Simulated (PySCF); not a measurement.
Gas-phase reaction: WOF₄ + 2 O = WO₃ + 4 F

Energies from PySCF, thermal terms from the rigid-rotor harmonic-oscillator model, ideal gas at 1 bar. † marks an energy on the PBE0/def2-TZVP geometry and frequencies. CCSD(T) freezes the core. Open shells (unrestricted): O (multiplicity 3), F (multiplicity 2); the rest are closed-shell singlets. Spin-orbit splitting is ignored; it lowers the true energy and changes the entropy of O, F. W: scalar-relativistic def2 core potential, no spin-orbit coupling. CCSD(T) isn't extrapolated to the basis-set limit. Warning, large T1 diagnostic: WO₃, WOF₄ (CCSD(T)/def2-SVP†).

PBE0/def2-SVP† gives ΔH°(298 K) = 929 kJ.

Task: What do r2SCAN/def2-TZVP†, LDA/def2-TZVP†, CCSD(T)/def2-SVP† give?

Result: r2SCAN/def2-TZVP†: 930 kJ; LDA/def2-TZVP†: 1045 kJ; CCSD(T)/def2-SVP†: 883 kJ. For scale, ΔH°(298 K) is 929 kJ at this level, 939 kJ at ωB97M-V/def2-TZVP†, and runs from 577 to 1045 kJ over the 18 levels computed.
